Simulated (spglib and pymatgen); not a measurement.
```cif
data_O28Sb4Y12
_chemical_formula_sum 'Y12 Sb4 O28'
_space_group_name_H-M_alt 'Cmcm'
_space_group_IT_number 63
_space_group_name_Hall '-C 2c 2'
_cell_length_a 7.41962
_cell_length_b 10.49714
_cell_length_c 7.45749
_cell_angle_alpha 90.000
_cell_angle_beta 90.000
_cell_angle_gamma 90.000
loop_
_atom_site_label
_atom_site_type_symbol
_atom_site_symmetry_multiplicity
_atom_site_Wyckoff_symbol
_atom_site_fract_x
_atom_site_fract_y
_atom_site_fract_z
_atom_site_occupancy
Y1 Y 4 b 0.00000 0.50000 0.00000 1
Y2 Y 8 g 0.26567 0.26553 0.25000 1
Sb1 Sb 4 a 0.00000 0.00000 0.00000 1
O1 O 4 c 0.00000 0.63739 0.25000 1
O2 O 4 c 0.00000 0.36997 0.25000 1
O3 O 4 c 0.00000 0.06803 0.75000 1
O4 O 16 h 0.19618 0.12445 0.03001 1
```

Q: Which lines does a powder of this crystal give with Cu Kα1 radiation (λ = 1.54056 Å)?

A: Simulated powder pattern, Cu Kα1, λ = 1.54056 Å (kinematic, ideal powder, no thermal factors, no anomalous dispersion; the 30 strongest lines at most, above 1 %, up to 2θ = 90°):

| 2θ (°) | d (Å) | I/Imax (%) | hkl |
|---|---|---|---|
| 14.61 | 6.059 | 6.0 | (110) |
| 16.88 | 5.249 | 2.3 | (020) |
| 18.86 | 4.702 | 2.0 | (111) |
| 20.68 | 4.292 | 2.0 | (021) |
| 28.08 | 3.176 | 4.0 | (112) |
| 29.36 | 3.040 | 95 | (022) |
| 29.46 | 3.029 | 100 | (220) |
| 34.06 | 2.630 | 37 | (202) |
| 34.14 | 2.624 | 17 | (040) |
| 43.93 | 2.059 | 3.2 | (241) |
| 44.84 | 2.020 | 2.5 | (330) |
| 48.81 | 1.864 | 18 | (004) |
| 49.00 | 1.858 | 63 | (242) |
| 49.07 | 1.855 | 15 | (400) |
| 58.04 | 1.588 | 28 | (224) |
| 58.20 | 1.584 | 12 | (062) |
| 58.22 | 1.583 | 25 | (422) |
| 58.26 | 1.582 | 12 | (260) |
| 60.90 | 1.520 | 7.8 | (044) |
| 61.13 | 1.515 | 8.5 | (440) |
| 71.72 | 1.315 | 8.8 | (404) |
| 71.89 | 1.312 | 3.9 | (080) |
| 79.12 | 1.209 | 5.6 | (026) |
| 79.36 | 1.206 | 9.6 | (264) |
| 79.51 | 1.204 | 9.3 | (462) |
| 79.58 | 1.204 | 4.9 | (620) |
| 81.63 | 1.179 | 4.0 | (206) |
| 81.87 | 1.176 | 7.8 | (444) |
| 82.00 | 1.174 | 6.0 | (282) |
| 82.03 | 1.174 | 4.1 | (602) |

The structure is the DFT-relaxed one (GGA, GGA+U or r2SCAN) of Materials Project entry mp-981511. Worked out with spglib and pymatgen to 0.01 Å.
